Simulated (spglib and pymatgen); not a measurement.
Nd$_{3}$CuGeSe$_{7}$ in P6₃

Space group P6₃ (No. 173); a = 10.6433 Å, b = 10.6433 Å, c = 6.1604 Å, α = 90.00°, β = 90.00°, γ = 120.00°

```
atom  site  symmetry       x       y       z
----  ----  --------  ------  ------  ------
Nd      6c         1  0.3553  0.1308  0.2487
Cu      2a       3..  0.0000  0.0000  0.2156
Ge      2b       3..  0.3333  0.6667  0.3323
Se      2b       3..  0.6667  0.3333  0.4493
Se      6c         1  0.0979  0.5187  0.4916
Se      6c         1  0.1616  0.2567  0.2288
```

Problem. Expand the sites to the full conventional cell.

Solution. 24 atoms, in fractional coordinates:

```
atom       x       y       z
----  ------  ------  ------
Nd    0.1308  0.7755  0.7487
Nd    0.2245  0.3553  0.7487
Nd    0.3553  0.1308  0.2487
Nd    0.6447  0.8692  0.7487
Nd    0.7755  0.6447  0.2487
Nd    0.8692  0.2245  0.2487
Cu    0.0000  0.0000  0.2156
Cu    0.0000  0.0000  0.7156
Ge    0.3333  0.6667  0.3323
Ge    0.6667  0.3333  0.8323
Se    0.3333  0.6667  0.9493
Se    0.6667  0.3333  0.4493
Se    0.0979  0.5187  0.4916
Se    0.4208  0.9021  0.4916
Se    0.4813  0.5792  0.4916
Se    0.5187  0.4208  0.9916
Se    0.5792  0.0979  0.9916
Se    0.9021  0.4813  0.9916
Se    0.0951  0.8384  0.2288
Se    0.1616  0.2567  0.2288
Se    0.2567  0.0951  0.7288
Se    0.7433  0.9049  0.2288
Se    0.8384  0.7433  0.7288
Se    0.9049  0.1616  0.7288
```

Coordinates from mp-568954 of the Materials Project (computed, not measured). Worked out with spglib and pymatgen to 0.01 Å.
